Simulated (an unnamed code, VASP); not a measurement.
# CaNiSn (CaNiSn in the AlB2 type): VASP beside the unnamed code, part 2 of 2

Wanted: the spread between two codes on one cell, functional and k mesh. The cell is generated by rule, not measured, and may not be a known phase. The cell is taken from a series of runs on this material, whose earlier steps may have relaxed, scaled, displaced or heated it; both programs get it as it stands.

VASP 6.6.1 and the unnamed code.

So far: The structure; the unnamed code: relaxation of cell and atoms, PBE; VASP: relaxation of cell and atoms, PBE.

**3. VASP: relaxation of cell and atoms, PBE (continued)**

Level of this step: PBE, no spin polarisation; plane waves and PAW (Ca_sv, Sn_d, Ni); invented cell (VASP).

Numbers of over 12 decimals in the logs are rounded to 6 here.

From OUTCAR (step 3):

```text
ion  position               nearest neighbor table
   1  0.000  0.000  0.000-   2 3.23   2 3.23   2 3.23   2 3.23   2 3.23   2 3.23
   2  0.333  0.667  0.500-   3 2.59   3 2.59   3 2.59   1 3.23   1 3.23   1 3.23   1 3.23   1 3.23
                             1 3.23
   3  0.667  0.333  0.500-   2 2.59   2 2.59   2 2.59

  LATTYP: Found a hexagonal cell.
 ALAT       =     4.4852440000
 C/A-ratio  =     0.8572773298

 Subroutine GETGRP returns: Found 12 space group operations
 (whereof 12 operations were pure point group operations)

The static configuration has the point symmetry D_3h.

 Found     60 irreducible k-points:

   k-points           NKPTS =     60   k-points in BZ     NKDIM =     60   number of bands    NBANDS=     23

   dimension x,y,z NGX =    36 NGY =   36 NGZ =   32
   dimension x,y,z NGXF=    72 NGYF=   72 NGZF=   64

   ENCUT  =  600.0 eV  44.10 Ry    6.64 a.u.   8.96  8.96  7.68*2*pi/ulx,y,z

   NELECT =      34.0000    total number of electrons

 k-points in reciprocal lattice and weights: Automatic mesh
   0.00000000  0.00000000  0.00000000       0.002
   0.11111111  0.00000000  0.00000000       0.009
   0.22222222  0.00000000  0.00000000       0.009
   0.33333333  0.00000000  0.00000000       0.009
   0.44444444  0.00000000  0.00000000       0.009
   0.11111111  0.11111111  0.00000000       0.009
   0.22222222  0.11111111  0.00000000       0.019
   0.33333333  0.11111111  0.00000000       0.019
   0.44444444  0.11111111  0.00000000       0.009
[...]
0.33333333  0.22222222  0.50000000       0.019
   0.33333333  0.33333333  0.50000000       0.003

 average (electrostatic) potential at core
       1 -43.8292       2-100.6849       3 -84.9676

 E-fermi :   5.7100

 k-point     1 :       0.0000    0.0000    0.0000
  band No.  band energies     occupation
    ...
     11       3.5314      2.00000
     12       3.5314      2.00000
     13       4.2731      2.00000
     14       4.7194      2.00000
     15       4.7194      2.00000
     16       6.4767      0.00000
     17       6.4767      0.00000
     18       7.2530      0.00000
     19       7.4382      0.00000
     20       8.6924      0.00000
    ...

 k-point     2 :       0.1111    0.0000    0.0000
  band No.  band energies     occupation
    ...
     11       3.3460      2.00000
     12       3.5796      2.00000
     13       4.2869      2.00000
     14       4.6941      2.00000
     15       4.7143      2.00000
     16       5.8982      0.00777
     17       6.3823      0.00000
     18       7.2323      0.00000
     19       7.5832      0.00000
     20       9.2493      0.00000
    ...

 k-point     3 :       0.2222    0.0000    0.0000
  band No.  band energies     occupation
    ...
     12       3.7179      2.00000
     13       4.3115      2.00000
     14       4.6225      2.00000
     15       4.7015      2.00000
     16       5.1523      2.00000
     17       6.1151      0.00000
     18       7.2391      0.00000
     19       7.5097      0.00000
     20       9.4057      0.00000
     21       9.9216      0.00000
    ...

  Total       -0.0132851     -0.0132851     -0.0127125      0.0000000     -0.0000000      0.0000000
  in kB       -0.3148789     -0.3148789     -0.3013076      0.0000000     -0.0000000      0.0000000
  external PRESSURE =      -0.3103551 kB  Pullay stress =       0.0000000 kB

  energy-cutoff  :      600.00
  volume of cell :       67.60
      direct lattice vectors                 reciprocal lattice vectors
     4.472318405 -0.000002989 -0.000000000     0.223597762  0.129094055  0.000000000
    -2.236157206  3.873143099  0.000000000     0.000000173  0.258188340  0.000000000
    -0.000000000 -0.000000000  3.902434025     0.000000000 -0.000000000  0.256250328

 POSITION                                       TOTAL-FORCE (eV/Angst)
 -----------------------------------------------------------------------------------
     -0.00000     -0.00000      3.90243         0.000000     -0.000000     -0.000000
      0.00000      2.58209      1.95122         0.000000      0.000000      0.000000
      2.23616      1.29105      1.95122        -0.000000     -0.000000     -0.000000
 -----------------------------------------------------------------------------------
    total drift:                               -0.000293     -0.000003      0.000000

  FREE ENERGIE OF THE ION-ELECTRON SYSTEM (eV)
  ---------------------------------------------------
  free  energy   TOTEN  =       -12.4701675813 eV

  energy  without entropy=      -12.4601117150  energy(sigma->0) =      -12.46513965

 reached required accuracy - stopping structural energy minimisation

 total charge
# of ion       s       p       d       tot
------------------------------------------
    1        2.045   5.852   0.249   8.146
    2        1.164   1.273   9.976  12.413
    3        0.457   0.305   8.411   9.174
--------------------------------------------------
tot          3.666   7.430  18.636  29.732

[... 3 further parts left out ...]
```

CONTCAR:

```
CaNiSn
   1.00000000000000
     4.4723184047564253   -0.0000029893646158   -0.0000000000000000
    -2.2361572064184565    3.8731430986480344    0.0000000000000000
    -0.0000000000000000   -0.0000000000000000    3.9024340247637124
  Ca              Sn              Ni
     1     1     1
Direct
     0.0000000000000000    0.0000000000000000    1.0000000000000000
     0.3333334820000005    0.6666666667000030    0.5000000000000000
     0.6666667410000002    0.3333333332999970    0.5000000000000000
```

This run has no spin polarisation, so a moment on Ni, if there is one, isn't seen.

**4. Differences**

Known differences besides the potentials themselves: the data sets hold 42 valence electrons in the unnamed code (on its PAW soft_1 files) and 34 in VASP; the cutoff is 420 eV in the unnamed code and 600 eV in VASP; the unnamed code adds a Pulay correction to the stress that steers its cell, VASP none. Total energies have different zeros and are not compared.

Compared:

```
                                         quantity  unnamed  VASP  difference
                                      volume (Å³)   67.41  67.60     -0.28 %
edge a after relaxation, in the typed setting (Å)   4.469  4.472     -0.08 %
edge c after relaxation, in the typed setting (Å)   3.898  3.902     -0.12 %
```

**5. Results**

| Property | Result |
| --- | --- |
| difference in volume (relaxation of cell and atoms, PBE) | -0.28 % |

The difference in volume is -0.28 % (relaxation of cell and atoms, PBE), within the 1.2 % picked in this series as the mark of a large difference, as far as the stopping tolerances let one tell. The data sets hold unlike numbers of valence electrons (42 in the unnamed code and 34 in VASP), so part of the differences may come from the potentials. How closely two codes agree says nothing of how well the functional describes the real material.

[Lines on the potential files, build, host, timing and source positions are cut from VASP's logs without a mark.]

[Logs are printed without paths, hosts, clocks, repeated set-up lines and the standing remarks that a program may print on its own settings, such as how far it seeks lower states.]

[Hosts, paths, dates, database ids (printed as entryN), source tags and the programs' standing remarks are cut or masked in the printed files.]

[VASP runs that did not converge can be left out without a line of their own.]
